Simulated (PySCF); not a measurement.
Gas-phase reaction: 3 SiH2Cl ⇌ Si2H5 + SiHCl3

Computed with PySCF and rigid-rotor harmonic-oscillator thermochemistry at 1 bar. † marks an energy on the PBE0/def2-TZVP geometry and frequencies; other levels use their own. MP2 and CCSD(T) freeze the core. 6-31G* has spherical d functions here. Open shells (unrestricted): SiH2Cl (multiplicity 2), Si2H5 (multiplicity 2); the rest are closed-shell singlets. B3LYP is the form with VWN-RPA correlation. SiH2Cl, Si2H5: computed as isolated molecules; such fragments, hydroxides, amides, oligomers or adducts are transient or little studied in the gas. MP2 isn't extrapolated to the basis-set limit; its ΔH°(298 K) is -337.6 kJ in def2-SVP and -345.3 kJ in def2-TZVPP. CCSD(T) isn't extrapolated to the basis-set limit; its ΔH°(298 K) is -334.4 kJ in def2-SVP and -342.6 kJ in def2-TZVPP. The harmonic model lacks anharmonicity and excited electronic states, which grow with temperature; levels with a mode under 35 cm⁻¹ are left out. Internal rotation in Si2H5 is treated as a harmonic vibration of one conformer, which makes the entropy rough.

ΔH° and ΔS° at 298 K: B3LYP/6-31G* -310 kJ, -181 J/K; CCSD(T)/def2-SVP† -334 kJ, -180 J/K; CCSD(T)/def2-TZVPP† -343 kJ, -180 J/K; HF/6-31G* -246 kJ, -184 J/K; MP2/def2-TZVPP† -345 kJ, -180 J/K; PBE/def2-TZVP† -320 kJ, -180 J/K.

Q: With the heat capacities included, give log10 K (1 bar) at 600, 800, 1000, 1600, 2500 K from B3LYP/6-31G*, CCSD(T)/def2-SVP†, CCSD(T)/def2-TZVPP†, HF/6-31G*, MP2/def2-TZVPP†, PBE/def2-TZVP†.

A: 
| T (K) | B3LYP/6-31G* | CCSD(T)/def2-SVP† | CCSD(T)/def2-TZVPP† | HF/6-31G* | MP2/def2-TZVPP† | PBE/def2-TZVP† |
|---|---|---|---|---|---|---|
| 600 | 17.6 | 19.8 | 20.5 | 11.9 | 20.8 | 18.6 |
| 800 | 11.0 | 12.7 | 13.2 | 6.7 | 13.4 | 11.7 |
| 1000 | 7.1 | 8.4 | 8.8 | 3.6 | 9.0 | 7.6 |
| 1600 | 1.3 | 2.1 | 2.4 | -1.0 | 2.5 | 1.6 |
| 2500 | -2.1 | -1.5 | -1.3 | -3.6 | -1.3 | -1.8 |
